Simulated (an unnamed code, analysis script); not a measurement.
## Ba2CoWO6: magnetic anisotropy by several levels: cost of one run

unnamed code; unnamed-code DFT on spinors with self-consistent spin-orbit coupling, moments typed along an axis; PBE+U, PAW default. The cell holds 10 atoms.

input.yaml reads:

```yaml
crystal:
  lattice:
    - [-2.9119557549, 2.9163781909, 4.1103831937]
    - [2.9119557549, -2.9163781909, 4.1103831937]
    - [2.9119557549, 2.9163781909, -4.1103831937]
  atoms:
    - { symbol: Ba, position: [0.7505065, 0.7505065, 0.0] }
    - { symbol: Ba, position: [0.2494935, 0.2494935, 0.0] }
    - { symbol: Co, position: [0.0, 0.5, 0.5], spin: 2.62, spin_axis: [0.0, 1.0, 0.0] }
    - { symbol: W, position: [0.5, 0.0, 0.5] }
    - { symbol: O, position: [0.26112175, 0.76112175, 0.5] }
    - { symbol: O, position: [0.7379745, 0.23798, 0.9759545] }
    - { symbol: O, position: [0.2620255, 0.23798, 0.5000055] }
    - { symbol: O, position: [0.7379745, 0.76202, 0.4999945] }
    - { symbol: O, position: [0.2620255, 0.76202, 0.0240455] }
    - { symbol: O, position: [0.73887825, 0.23887825, 0.5] }
kpoints:
  mp_grid: { grid: [2, 2, 2] }
hamiltonian:
  xc: pbe
  hubbard: { sites: [{ species: Co, l: d, u_eff: 3.5 }] }
scf:
  occupations: { method: fermi_dirac, width: 0.05 }
  max_iter: 120
  convergence: { dr2_threshold: 1.0e-08 }
basis:
  ecutwfc: 420.0
magnetization:
  noncollinear: true
  spin_orbit: true
output:
  hubbard: { sites: [{ species: Co, l: d }, { species: W, l: d }] }
```

Command:

```console
dft run input.yaml --threads 1 --pin off --max-ram 2048MiB --backend cpu --events-out ev --progress --plain --runs-dir out
```

For reference, a run of the same kind (10 atoms, 8 k-points, 108 bands, 2,733 plane waves and two-component spinors; 35 SCF cycles) took 3.7 min and 1 GiB on the same hardware.

Q: Estimate wall time and peak memory on 1 thread of Arm Neoverse V1, shared host.

A cutoff of 420 eV is a sphere of radius 10.5 Å⁻¹, so a cell of 140 Å³ holds about V·G³/6π² = 2,729 plane waves. Symmetry cuts the 2×2×2 mesh from 8 to 5 points. The run has 5 k-points, 108 bands, 2,733 plane waves and two-component spinors. Taking the work of a cycle as k-points × spins × bands × plane waves, that is 0.62 times the reference, or 2.3 min at the reference's 35 cycles. The run needed 29 SCF cycles, which makes it about 1.9 min. One copy of the wavefunctions takes 0.044 GiB at 16 bytes a coefficient, against 0.07 GiB in the reference; grids, projectors and work arrays come on top. Measured: about 2.1 min, with a peak of 0.95 GiB. The estimate holds within 25 %.

[Logs and program files are shortened in this print: banners, set-up blocks, solver, clock and traceback lines can be left out without a mark of their own.]

[Logs are printed without paths, hosts, clocks, repeated set-up lines and the standing remarks that a program may print on its own settings, such as how far it seeks lower states.]

[Hosts, paths, dates, database ids (printed as entryN), source tags and the programs' standing remarks are cut or masked in the printed files.]
